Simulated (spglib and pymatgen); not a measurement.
The cell below is in an arbitrary setting: basis, origin, orientation and order of atoms are not standard.

```
Sc2GeB2Ir5
1.0
    0.00000     0.00000     3.17040
    9.28117     9.28117     3.17040
    0.00000     9.28117    -3.17040
B Ge Ir Sc
4 2 10 4
Cartesian
  5.89039   9.75265   1.33490
  3.57659   7.43886   1.33490
  8.21718  14.39324   1.33490
  1.24980   2.79827   1.33490
  4.73349  13.23634   1.33490
  0.09290   8.59576  -1.83550
  0.09290   3.95517  -0.25030
  5.40081  11.23773   2.92010
  2.73488   3.28785   2.92010
  7.37547   9.26307   2.92010
  0.76022   1.31319   2.92010
  4.73349   8.59576   2.92010
  2.09151   7.92844  -0.25030
  4.06617   5.95378   2.92010
  6.73210  13.90366   2.92010
  8.70676  15.87832   2.92010
  1.71627   5.57854   1.33490
  7.75071  11.61297   1.33490
  6.35686   6.97239   4.50530
  3.11012  10.21913   1.33490
```

Task: Find the space group, the conventional cell and the occupied Wyckoff positions.

Result: Tetragonal, point group 4/mmm, Pearson symbol tP20; the primitive cell holds 20 atoms. Sites, in one of the equivalent choices of origin:

Space group P4/mbm (No. 127); a = b = 9.281 Å, c = 3.170 Å, α = β = γ = 90.00°

| atom | site | symmetry | x | y | z |
|---|---|---|---|---|---|
| Sc | 4g | m.2m | 0.1749 | 0.3251 | 0.0000 |
| Ge | 2a | 4/m.. | 0.0000 | 0.0000 | 0.0000 |
| B | 4g | m.2m | 0.3753 | 0.1247 | 0.0000 |
| Ir | 8j | m.. | 0.2153 | 0.0719 | 0.5000 |
| Ir | 2c | m.mm | 0.0000 | 0.5000 | 0.5000 |

The structure is the DFT-relaxed one (GGA, GGA+U or r2SCAN) of Materials Project entry mp-1208986. Analysis: spglib and pymatgen, 0.01 Å.
